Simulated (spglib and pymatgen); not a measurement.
Space group P-1 (No. 2); a = 10.2667 Å, b = 10.4655 Å, c = 11.7275 Å, α = 102.30°, β = 103.59°, γ = 110.87°

| atom | site | symmetry | x | y | z |
|---|---|---|---|---|---|
| Te | 2i | 1 | 0.0746 | 0.9852 | 0.2919 |
| Te | 2i | 1 | 0.1823 | 0.2727 | 0.8695 |
| Te | 2i | 1 | 0.2466 | 0.8807 | 0.1732 |
| Te | 2i | 1 | 0.0198 | 0.3288 | 0.0245 |
| Te | 2i | 1 | 0.1978 | 0.0682 | 0.0203 |
| Te | 2i | 1 | 0.2837 | 0.3786 | 0.3277 |
| Te | 2i | 1 | 0.9014 | 0.2491 | 0.2888 |
| Ru | 2i | 1 | 0.0467 | 0.1610 | 0.1607 |
| I | 2i | 1 | 0.4764 | 0.2291 | 0.3848 |
| I | 2i | 1 | 0.1790 | 0.3287 | 0.5436 |
| I | 2i | 1 | 0.1153 | 0.5801 | 0.3323 |
| I | 2i | 1 | 0.4148 | 0.5245 | 0.1530 |
| I | 2i | 1 | 0.2887 | 0.0212 | 0.6854 |
| I | 2i | 1 | 0.6692 | 0.2554 | 0.0919 |

Task: List all atoms of the conventional cell.

Result: 28 atoms, in fractional coordinates:

| atom | x | y | z |
|---|---|---|---|
| Te | 0.0746 | 0.9852 | 0.2919 |
| Te | 0.9254 | 0.0148 | 0.7081 |
| Te | 0.1823 | 0.2727 | 0.8695 |
| Te | 0.8177 | 0.7273 | 0.1305 |
| Te | 0.2466 | 0.8807 | 0.1732 |
| Te | 0.7534 | 0.1193 | 0.8268 |
| Te | 0.0198 | 0.3288 | 0.0245 |
| Te | 0.9802 | 0.6712 | 0.9755 |
| Te | 0.1978 | 0.0682 | 0.0203 |
| Te | 0.8022 | 0.9318 | 0.9797 |
| Te | 0.2837 | 0.3786 | 0.3277 |
| Te | 0.7163 | 0.6214 | 0.6723 |
| Te | 0.0986 | 0.7509 | 0.7112 |
| Te | 0.9014 | 0.2491 | 0.2888 |
| Ru | 0.0467 | 0.1610 | 0.1607 |
| Ru | 0.9533 | 0.8390 | 0.8393 |
| I | 0.4764 | 0.2291 | 0.3848 |
| I | 0.5236 | 0.7709 | 0.6152 |
| I | 0.1790 | 0.3287 | 0.5436 |
| I | 0.8210 | 0.6713 | 0.4564 |
| I | 0.1153 | 0.5801 | 0.3323 |
| I | 0.8847 | 0.4199 | 0.6677 |
| I | 0.4148 | 0.5245 | 0.1530 |
| I | 0.5852 | 0.4755 | 0.8470 |
| I | 0.2887 | 0.0212 | 0.6854 |
| I | 0.7113 | 0.9788 | 0.3146 |
| I | 0.3308 | 0.7446 | 0.9081 |
| I | 0.6692 | 0.2554 | 0.0919 |

Coordinates from mp-1192722 of the Materials Project (computed, not measured). By spglib and pymatgen, symprec 0.01 Å.
